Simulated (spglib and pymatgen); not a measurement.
The cell below is in an arbitrary setting: basis, origin, orientation and order of atoms are not standard.

```yaml
crystal:
  lattice:
    - [-3.82882, -3.97924, -6.59922]
    - [-6.53423, 3.08199, -4.67430]
    - [-6.00100, 11.59067, -3.50729]
  atoms:
    - { symbol: Co, position: [0.80688, 0.75525, 0.48475] }
    - { symbol: Sb, position: [0.30688, 0.75525, 0.65142] }
    - { symbol: Sb, position: [0.30688, 0.75525, 0.31809] }
    - { symbol: Zr, position: [0.54568, 0.51645, 0.98475] }
    - { symbol: Zr, position: [0.82928, 0.23285, 0.74595] }
    - { symbol: Zr, position: [0.61218, 0.94995, 0.88740] }
    - { symbol: Zr, position: [0.40423, 0.15790, 0.08210] }
    - { symbol: Zr, position: [0.40423, 0.15790, 0.48475] }
    - { symbol: Zr, position: [0.54568, 0.51645, 0.22355] }
```

Question: Reduce this cell to its standard setting and name the space group.

Answer: Hexagonal, point group -6m2, Pearson symbol hP9; the primitive cell holds 9 atoms. Sites, in one of the equivalent choices of origin:

Space group P-62m (No. 189); a = 7.803 Å, b = 7.803 Å, c = 3.627 Å, α = 90.00°, β = 90.00°, γ = 120.00°

```json
[
 {"atom": "Zr", "site": "3g", "symmetry": "m2m", "x": "0.7612", "y": "0.7612", "z": "0.5000"},
 {"atom": "Zr", "site": "3f", "symmetry": "m2m", "x": "0.0000", "y": "0.5973", "z": "0.0000"},
 {"atom": "Co", "site": "1a", "symmetry": "-62m", "x": "0.0000", "y": "0.0000", "z": "0.0000"},
 {"atom": "Sb", "site": "2d", "symmetry": "-6..", "x": "0.3333", "y": "0.6667", "z": "0.5000"}
]
```

Structure: Materials Project mp-1205892, relaxed with DFT. By spglib and pymatgen, symprec 0.01 Å.
